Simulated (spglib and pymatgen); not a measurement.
```cif
data_H8Be2Na4
_chemical_formula_sum 'Na4 Be2 H8'
_space_group_name_H-M_alt 'P21/m'
_space_group_IT_number 11
_space_group_name_Hall '-P 2yb'
_cell_length_a 5.00563
_cell_length_b 4.93981
_cell_length_c 6.68634
_cell_angle_alpha 90.000
_cell_angle_beta 100.784
_cell_angle_gamma 90.000
loop_
_atom_site_label
_atom_site_type_symbol
_atom_site_symmetry_multiplicity
_atom_site_Wyckoff_symbol
_atom_site_fract_x
_atom_site_fract_y
_atom_site_fract_z
_atom_site_occupancy
Na1 Na 2 e 0.27733 0.25000 0.97062 1
Na2 Na 2 e 0.25387 0.25000 0.46647 1
Be1 Be 2 e 0.27933 0.75000 0.21758 1
H1 H 2 e 0.06698 0.75000 0.33730 1
H2 H 2 e 0.17707 0.75000 0.00227 1
H3 H 4 f 0.45337 0.51972 0.26401 1
```

Q: List the strongest reflections for neutron radiation (λ = 1.5401 Å).

A: Simulated powder pattern, neutron, λ = 1.5401 Å (kinematic, ideal powder, no thermal factors, coherent scattering alone; the 30 strongest lines at most, above 1 %, up to 2θ = 90°):

| 2θ (°) | I/Imax (%) | hkl |
|---|---|---|
| 32.71 | 30 | (012) |
| 34.93 | 100 | (-1 1 2) |
| 36.33 | 31 | (020) |
| 36.50 | 61 | (200)+(-2 0 1) |
| 40.10 | 47 | (112) |
| 40.84 | 46 | (120) |
| 40.96 | 28 | (-2 1 1)+(210) |
| 41.18 | 21 | (003) |
| 41.51 | 15 | (-2 0 2)+(201) |
| 42.03 | 15 | (-1 2 1) |
| 45.55 | 27 | (211)+(-2 1 2) |
| 45.88 | 16 | (-1 1 3) |
| 45.92 | 17 | (022) |
| 52.14 | 14 | (113) |
| 52.45 | 19 | (220)+(-2 2 1) |
| 53.83 | 15 | (-2 1 3)+(212) |
| 56.33 | 15 | (221)+(-2 2 2) |
| 56.61 | 29 | (-1 2 3) |
| 60.67 | 28 | (301) |
| 61.15 | 17 | (-3 1 2) |
| 62.86 | 19 | (104) |
| 63.61 | 18 | (-2 2 3)+(222) |
| 64.46 | 42 | (-1 3 2) |
| 67.91 | 21 | (132) |
| 68.18 | 37 | (-1 2 4) |
| 68.55 | 25 | (024) |
| 71.48 | 33 | (312) |
| 73.52 | 15 | (-3 0 4) |
| 88.50 | 30 | (240)+(-2 4 1) |
| 88.81 | 22 | (420)+(-4 2 2) |

Structure: Materials Project mp-568987, relaxed with DFT. By spglib and pymatgen, symprec 0.01 Å.
